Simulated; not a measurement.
## LiWO2 (built on the sites of a database entry of LiMoO2): phonons and vibrational spectra

Aim: the phonons of LiWO2 (built on the sites of a database entry of LiMoO2) at a cell relaxed beforehand at this level.

Calculated with an electronic-structure code; DFT PBEsol, scalar-relativistic, plane waves, norm-conserving pseudopotentials.

The structure was built from a prototype and need not be the compound's stable phase.

## Step 1: Set-up

The structure is trigonal, space group R-3m (No. 166). The conventional cell has a = 2.751 Å, b = 2.751 Å, c = 16.260 Å, α = 90.00°, β = 90.00°, γ = 120.00°. Li has 6 O at 2.05 Å nearest. Nearest to W lie 6 O at 2.13 Å. Nearest to O lie 3 Li at 2.05 Å and 3 W at 2.13 Å. Farther neighbours and most contacts between anions are not listed.

Coordinates:

```cif
data_structure
_symmetry_space_group_name_H-M 'P 1'
_symmetry_Int_Tables_number 1
_cell_length_a 5.6478
_cell_length_b 5.6478
_cell_length_c 5.6478
_cell_angle_alpha 28.194
_cell_angle_beta 28.194
_cell_angle_gamma 28.194
_cell_volume 35.53
loop_
_atom_site_label
_atom_site_type_symbol
_atom_site_fract_x
_atom_site_fract_y
_atom_site_fract_z
_atom_site_occupancy
Li1 Li 0.50000 0.50000 0.50000 1
W2 W 0.00000 0.00000 0.00000 1
O3 O 0.24612 0.24612 0.24612 1
O4 O 0.75388 0.75388 0.75388 1
```

## Step 2: Modes at Γ

The cell comes from relaxations at this level that are not shown. The zone centre is the only wavevector solved here; it holds the modes that light can see, as far as symmetry allows. No field response is asked, since the mesh shows no gap.

File input.yaml:

```yaml
crystal:
  lattice:
    - [1.3756006506, 0.7942017577, 5.4198499616]
    - [-1.3756006506, 0.7942017577, 5.4198499616]
    - [0.0, -1.58840846, 5.4198492371]
  atoms:
    - { symbol: Li, position: [0.5, 0.5, 0.5] }
    - { symbol: W, position: [0.0, 0.0, 0.0] }
    - { symbol: O, position: [0.2461160642, 0.2461160642, 0.2461160642] }
    - { symbol: O, position: [0.7538839358, 0.7538839358, 0.7538839358] }
kpoints:
  mp_grid: { grid: [18, 18, 18] }
hamiltonian:
  xc: pbesol
  pseudopotentials: { kind: nc }
scf:
  occupations: { method: methfessel_paxton, width: 0.2 }
output:
  eigenvalues: true
phonons:
  method: dfpt
```

Command:

```
$ dft run input.yaml --threads 8 --pin off --max-ram 14336MiB --backend cpu --events-out ev --progress --plain --runs-dir out
```

Numbers of over 12 decimals in the logs are rounded to 6 here.

The log of the run:

```text
Engine: dft, x86_64-unknown-linux-gnu
Pseudopotentials: kind: nc
Pseudopotential: Li, nc, valence charge 3, recommended cutoff 1006.821291 eV (normal), Li.nc.paw (PseudoDojo's, or run here from an input of PseudoDojo's: the run reads no file of this project's for it)
Pseudopotential: W, nc, valence charge 14, recommended cutoff 1006.821291 eV (normal), W.nc.paw (PseudoDojo's, or run here from an input of PseudoDojo's: the run reads no file of this project's for it)
Pseudopotential: O, nc, valence charge 6, recommended cutoff 1142.878222 eV (normal), O.nc.paw (PseudoDojo's, or run here from an input of PseudoDojo's: the run reads no file of this project's for it)
Functional definition: PBEsol
  exchange = pbesol_x
  correlation = pbesol_c
Crystal: 4 atoms, lattice volume = 35.527 Å³
Basis set: ecut = 1142.878222 eV, 3143 PW (Γ), exchange–correlation on 128×128×128 points (8 copies of the dense FFT grid, shifted against one another)
Bands: 19, of which v1, the nominal top of the filled ones, is band 15 counted from 1 (14 counted from 0)
Symmetry: 12 space group operations
k-points: 1550 of 5832 (irreducible under 2 space group operations, time reversal used)
Non-local potential: Li, projectors of the file, l = 0: 2, l = 1: 2
Non-local potential: W, projectors of the file, l = 0: 2, l = 1: 2, l = 2: 2, l = 3: 2
Non-local potential: O, projectors of the file, l = 0: 2, l = 1: 2, l = 2: 1
Initial density: superposition of atomic densities (chi_scale 0.1, normalization cell, long waves kept (reshape's long-wave potential 0.09 eV rms))
Initial wavefunctions: pseudopotential atomic-orbital guess
Functional: x = pbesol(κ = 0.804, μ = 0.123457), c = pbesol(β = 0.046)
SCF iter   1: F=—  HF=-3158.432727 eV  |F-HF|=—  |Δ(HF+E_count)|=         —  Δρ=6.21e-2  dr2=8.24e-1  ethr=3.10e-3  ⟨swp⟩=5.6  Hψ=140181  notcnv=0
preconditioner: auto → none  [metal: Δε(μ)=0.002 eV  Ē_g=12.438 eV  σ=0.200 eV  W_gap=0.01  n_scr=4 (ndim 8)  ℏωp=27.2 eV  f_vac=0.000  D(μ)=0.88/eV (n_scr^D=2)  sad-step TF]
SCF iter   2: F=—  HF=-3158.270594 eV  |F-HF|=—  |Δ(HF+E_count)|=   1.62e-1  S|Δr|=    0.00e0  Δρ=3.30e-2  dr2=1.85e-1  ethr=2.84e-3  ⟨swp⟩=1.1  Hψ=42065  notcnv=0  defer=21
SCF iter   3: F=—  HF=-3158.265752 eV  |F-HF|=—  |Δ(HF+E_count)|=   4.84e-3  S|Δr|=    0.00e0  Δρ=2.12e-2  dr2=1.81e-1  ethr=6.37e-4  ⟨swp⟩=2.0  Hψ=56414  notcnv=0  defer=21
SCF iter   4: F=—  HF=-3158.229727 eV  |F-HF|=—  |Δ(HF+E_count)|=   3.60e-2  S|Δr|=    0.00e0  Δρ=3.50e-3  dr2=3.26e-3  ethr=6.25e-4  ⟨swp⟩=1.4  Hψ=45419  notcnv=0  defer=374
SCF iter   5: F=—  HF=-3158.229562 eV  |F-HF|=—  |Δ(HF+E_count)|=   1.65e-4  S|Δr|=    0.00e0  Δρ=1.24e-3  dr2=3.27e-4  ethr=1.12e-5  ⟨swp⟩=2.0  Hψ=43844  notcnv=0  defer=461
SCF iter   6: F=—  HF=-3158.229599 eV  |F-HF|=—  |Δ(HF+E_count)|=   3.72e-5  S|Δr|=    0.00e0  Δρ=2.98e-4  dr2=9.36e-6  ethr=1.13e-6  ⟨swp⟩=2.3  Hψ=40874  notcnv=0  defer=461
SCF iter   7: F=—  HF=-3158.229611 eV  |F-HF|=—  |Δ(HF+E_count)|=   1.21e-5  S|Δr|=    0.00e0  Δρ=5.07e-5  dr2=2.70e-7  ethr=3.23e-8  ⟨swp⟩=2.1  Hψ=46508  notcnv=0  defer=461
SCF iter   8: F=—  HF=-3158.229711 eV  |F-HF|=—  |Δ(HF+E_count)|=   9.99e-5  S|Δr|=    0.00e0  Δρ=6.68e-6  dr2=4.81e-9  ethr=9.31e-10  ⟨swp⟩=2.1  Hψ=46905  notcnv=0  defer=461
SCF iter   9: F=—  HF=-3158.229711 eV  |F-HF|=—  |Δ(HF+E_count)|=   6.23e-9  S|Δr|=    0.00e0  Δρ=1.06e-6  dr2=9.51e-11  ethr=1.66e-11  ⟨swp⟩=2.1  Hψ=51623  notcnv=0  defer=461
SCF iter  10: F=-3158.229711 eV  HF=-3158.229711 eV  |F-HF|=1.36e-12  |Δ(HF+E_count)|=  1.21e-10  S|Δr|=    0.00e0  Δρ=9.42e-8  dr2=1.01e-12  ethr=1.00e-12  ⟨swp⟩=10.5  Hψ=196333  notcnv=0
SCF 1 converged in 10 iterations: F = -3158.229711 eV  dr2 = 1.01e-12
DFPT response loops at Γ: preconditioner auto → Kerker (q_TF=auto, 2.638 Å⁻¹) (partly filled bands, converged f_vac=0.000); β = 1.00, the filter's whole step (`scf.mixing.beta` (0.50) is not read by the response loops under this deck's `scf.mixing.preconditioner`; to damp them name `kerker` or `kerker_dos`, under which they read `scf.mixing.beta`, and type it under 1.00, their step now; both keys bind the ground state too); Broyden in place of MSR1
the response loops of the zone centre start from zero, take more passes and end by a threshold: the memory limit or budget leaves too little room for the subspace of the ground state's own states beside the solves, or none could be made (phonons.method)
SCF converged after 10 iterations
Stability not checked: this state was not tested for a lower state beside it, because cold or Methfessel-Paxton smearing, or corrected tetrahedra, fill the levels in a way that the test cannot read (fill_not_monotonic; see scf.lower_state_search)
Free energy (F): -3158.229711 eV
Harris-Foulkes:  -3158.229711 eV  (|F-HF|=1.36e-12)
Internal energy: -3158.229148 eV  (E = F + TS)
E sigma→0 (E₀):  -3158.229570 eV
Entropy (-TS):   -0.000563 eV (-0.141 meV/atom)
Fermi energy:    15.259625 eV
Step filling:    the computed levels leave a gap of 0.0002 eV = 0.0 smearing widths at the electron count; against every level under it full and every level over it empty, smearing changes F+E_penalty+E_count by -0.429 meV and its σ→0 estimate by -0.288 meV
--- Per-component energies (eV) ---
  E_band       = -193.402646
  E_kinetic    = 1301.907611
  E_local      = -2162.239465  (includes V_loc(G=0)·N_el)
  E_nonlocal   = 79.856886
  E_hartree    = 606.194107
  E_xc         = -720.331513
  E_vxc        = -625.315888  (∫ρ·V_xc dr)
  E_ewald      = -2263.616774
  E_smearing   = -0.000563  (= −TS)
  E_closure    = 0.000000  (closes the sum)
  Σ components = -3158.229711   (vs F -3158.229711, Δ=0.00e0)
--- Band table (eV; the first three rows and the last of 1550) ---
  k-point 0: bands = [... 11 lower, 11.9004, 11.9004, 12.9136, 14.8693, 14.8693, 18.2428, 18.5124, 18.5124]
  k-point 1: bands = [... 11 lower, 11.6505, 11.8256, 12.9697, 14.7856, 14.9660, 18.3671, 18.4794, 18.5442]
  k-point 2: bands = [... 11 lower, 11.0193, 11.6426, 13.1026, 14.5932, 15.2386, 18.2442, 18.6332, 18.9607]
  k-point 1549: bands = [... 11 lower, 11.8317, 11.8317, 13.7082, 14.9095, 14.9095, 18.4742, 18.4742, 18.6292]
--- Phonons (Γ-DFPT): 6 representative perturbations + reference, on 1550 of 5832 k-points (Σ response iterations 46) ---
  k mesh reduced under 2 symmetry operations, with k and −k counted as one. Each operation leaves every solved perturbation unchanged. A smaller set is not used because it would not reduce the number of displacements times k-points to solve
  ASR residual: 1.371e-4 → 0.000e0 eV/Å²; symmetrization residual: 3.478e-4 eV/Å²
  ASR residual per site (eV/Å²): 4.04e-6 1.37e-4 3.92e-5 3.92e-5
  Γ frequencies (cm⁻¹): 0.00 0.00 0.00 251.42 251.42 387.80 387.80 411.54 411.54 418.89 584.48 655.97
  non-analytic LO–TO correction: not included (Born effective charges unavailable; polar crystals: no LO–TO splitting at Γ)
```

Run time: 16 min. Hardware: 8 threads of Intel Xeon Platinum 8375C at 2.90GHz (Ice Lake), shared host; peak memory 11 GiB; 2 h of CPU time.

Numbers from this step:

```
volume per atom                                         : 8.882 Å³
gap on the k-mesh                                       : 0 eV
sum-rule residual before enforcement                    : 1.37e-4 eV/Å²
point group                                             : -3m
highest optical mode at the zone centre (no LO-TO term) : 656.0 cm⁻¹
lowest optical zone-centre mode                         : 251.4 cm⁻¹
```

Patterns of degenerate modes are one choice out of their space. The modes at Γ (shares of kinetic energy by element, %):

```csv
mode,frequency (cm⁻¹),symmetry,Li %,W %,O %
1,0.0,acoustic,3,83,14
2,0.0,acoustic,3,83,14
3,0.0,acoustic,3,83,14
4,251.4,Eu,89,7,4
5,251.4,Eu,89,7,4
6,387.8,Eu,8,10,81
7,387.8,Eu,8,10,81
8,411.5,Eg,0,0,100
9,411.5,Eg,0,0,100
10,418.9,A2u,90,0,9
11,584.5,A2u,7,17,76
12,656.0,A1g,0,0,100
```

Displacements in mode 5 (251.4 cm⁻¹), the largest set to 1:
```
Li1  1.00  0.00  0.00
W2  -0.06  0.00  0.00
O3   0.10  0.00  0.00
O4   0.10  0.00  0.00
```

Displacements in mode 9 (411.5 cm⁻¹), the largest set to 1:
```
Li1  0.00  0.00  0.00
W2   0.00  0.00  0.00
O3   1.00  0.05  0.00
O4  -1.00 -0.05  0.00
```

Before it was imposed, the acoustic sum rule was missed by 1.4e-4 eV/Å². Small misses are needed for a sound result but don't prove that mesh and cutoff are converged. The lowest optical mode is real, 251 cm⁻¹.

## Step 3: Another isotope, element Li, natural mass 6.94 amu

An isotope changes the mass and not the force constants, so no new electronic calculation is needed; the shifts show which modes move this element.

The same force constants with the mass of Li changed from 6.940 to 6.015 u (phonopy, no LO-TO term). Both lists are sorted by frequency; levels can cross, so a row need not hold one and the same mode. Modes under 3 cm⁻¹ are left out. Isotope shifts, by row:

```csv
q,rank,natural mass (cm⁻¹),changed mass (cm⁻¹)
0 0 0,4,251.4,267.6
0 0 0,5,251.4,267.6
0 0 0,6,387.8,390.5
0 0 0,7,387.8,390.5
0 0 0,8,411.5,411.5
0 0 0,9,411.5,411.5
0 0 0,10,418.9,446.4
0 0 0,11,584.5,587.9
0 0 0,12,656,656
```

A mode of this element alone would shift by +7.41 %. The highest zone-centre frequency without the field goes from 656.0 to 656.0 cm⁻¹ (+0.0 %). The product of the frequency ratios over all optical modes at Γ is 1.232; the product rule, (m/m′)^(3k/2) (M′/M)^(3/2) with k = 1 such atoms and M the mass of the cell, gives 1.232.

## Step 4: Isotope substitution, element O, natural mass 15.999 amu

The same for O, from 16.00 to 18.00 u.

A mode of this element alone would shift by -5.72 %. The highest zone-centre frequency without the field goes from 656.0 to 618.5 cm⁻¹ (-5.7 %). The product of the frequency ratios over all optical modes at Γ is 0.721; the product rule, (m/m′)^(3k/2) (M′/M)^(3/2) with k = 2 such atoms and M the mass of the cell, gives 0.721.

## Step 5: Another isotope, element W, natural mass 183.84 amu

The same for W, from 183.84 to 185.95 u.

A mode of this element alone would shift by -0.57 %. The highest zone-centre frequency without the field goes from 656.0 to 656.0 cm⁻¹ (+0.0 %). The product of the frequency ratios over all optical modes at Γ is 0.997; the product rule, (m/m′)^(3k/2) (M′/M)^(3/2) with k = 1 such atoms and M the mass of the cell, gives 0.997.

## Step 6: Results

| Quantity | Value |
| --- | --- |
| space group (within 0.01 Å) | R-3m |
| volume per atom | 8.88 Å³ |
| electronic character | no gap on this mesh |
| highest optical mode at the zone centre (no LO-TO term) | 656 cm⁻¹ |
| lowest optical zone-centre mode | 251 cm⁻¹ |
| imaginary modes at Γ (the only wavevector solved) | none |

In words: The structure is stable against zone-centre distortions, since no mode there is imaginary; other wavevectors were not solved, so zone-boundary instabilities are untested. The optical modes at Γ span 251 to 656 cm⁻¹. No dispersion was computed. The highest mode in this list at Γ, 656.0 cm⁻¹, is mostly motion of O (100 % of the kinetic energy). With no gap, or one that is small against the smearing, the frequencies hang on the k mesh and the smearing, most of all near Kohn anomalies. The phonon runs are without spin polarisation, although the cell has an odd electron count. Spin-orbit coupling is left out, which can matter for the heavy elements here. The starting cell was built on a prototype and not taken from a measurement, so the phase need not exist. These are harmonic frequencies at zero temperature: anharmonic shifts, linewidths and thermal expansion are left out.

[Logs are printed without paths, hosts, clocks, repeated set-up lines and the standing remarks that a program may print on its own settings, such as how far it seeks lower states.]

[Hosts, paths, dates, database ids (printed as entryN), source tags and the programs' standing remarks are cut or masked in the printed files.]
